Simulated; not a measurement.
Molecule: sum formula HBOF, charge 0, multiplicity 2. It need not be the lowest isomer of its formula. 
Coordinates optimised at B3LYP-D3(BJ)/def2-TZVP:
```xyz
4

B     -0.2891     0.2478     0.3691
F     -0.9234    -0.5499    -0.4789
O      1.0299     0.4649     0.3508
H      1.5174    -0.0097    -0.3418
```
Charge 0, spin multiplicity 2.

Basis-set convergence of Hartree-Fock and MP2 correlation energies (hartree) with the program. Cores are frozen in the correlated levels unless marked. Open shells are spin-unrestricted. No spin-orbit coupling. No relativistic terms.

| basis | functions | E(HF) | E(corr, MP2) |
|---|---|---|---|
| cc-pVDZ | 47 | -199.62520 | -0.43405 |
| cc-pVTZ | 104 | -199.69980 | -0.56266 |
| cc-pVQZ | 195 | -199.71629 | -0.61070 |
| cc-pV5Z | 328 | -199.72038 | -0.63053 |

Extrapolating the two largest sets (X = 4 and 5) as X^-3: E(corr) = (125·(-0.63053) - 64·(-0.61070))/61 = -0.6513 Eh, an estimate of the basis-set limit. The largest set recovers 96.8 % of it, the smallest 66.6 %.
